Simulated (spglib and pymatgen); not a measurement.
Space group Cmcm (No. 63); a = 11.0294 Å, b = 7.5852 Å, c = 7.7083 Å, α = β = γ = 90.00°

```csv
atom,site,symmetry,x,y,z
Pr,8g,..m,0.2264,0.2949,0.2500
Pr,4a,2/m..,0.0000,0.0000,0.0000
Sb,4b,2/m..,0.0000,0.5000,0.0000
O,4c,m2m,0.0000,0.4222,0.2500
O,8g,..m,0.1315,0.0213,0.2500
O,16h,1,0.3748,0.1847,0.0344
```

Question: List the spots of the zero-order Laue zone for the beam along [1 -1 0].

Answer: one of each Friedel pair, out to 0.55 1/Å (kinematic intensities, thin crystal, no double diffraction; above 0.5 % of the strongest):

```json
[
 {"hkl": "111", "g (1/Å)": "0.206", "d (Å)": "4.855", "I (%)": "1.3"},
 {"hkl": "1 1 -1", "g (1/Å)": "0.206", "d (Å)": "4.855", "I (%)": "1.3"},
 {"hkl": "220", "g (1/Å)": "0.320", "d (Å)": "3.125", "I (%)": "100"},
 {"hkl": "221", "g (1/Å)": "0.345", "d (Å)": "2.896", "I (%)": "5.0"},
 {"hkl": "2 2 -1", "g (1/Å)": "0.345", "d (Å)": "2.896", "I (%)": "5.0"},
 {"hkl": "113", "g (1/Å)": "0.421", "d (Å)": "2.376", "I (%)": "2.9"},
 {"hkl": "1 1 -3", "g (1/Å)": "0.421", "d (Å)": "2.376", "I (%)": "2.9"},
 {"hkl": "330", "g (1/Å)": "0.480", "d (Å)": "2.083", "I (%)": "8.4"},
 {"hkl": "331", "g (1/Å)": "0.497", "d (Å)": "2.011", "I (%)": "1.4"},
 {"hkl": "3 3 -1", "g (1/Å)": "0.497", "d (Å)": "2.011", "I (%)": "1.4"},
 {"hkl": "223", "g (1/Å)": "0.504", "d (Å)": "1.985", "I (%)": "2.5"},
 {"hkl": "2 2 -3", "g (1/Å)": "0.504", "d (Å)": "1.985", "I (%)": "2.5"},
 {"hkl": "004", "g (1/Å)": "0.519", "d (Å)": "1.927", "I (%)": "91"},
 {"hkl": "332", "g (1/Å)": "0.546", "d (Å)": "1.833", "I (%)": "1.0"},
 {"hkl": "3 3 -2", "g (1/Å)": "0.546", "d (Å)": "1.833", "I (%)": "1.0"}
]
```

The structure is the DFT-relaxed one (GGA, GGA+U or r2SCAN) of Materials Project entry mp-5448. (spglib and pymatgen; tolerance 0.01 Å.)
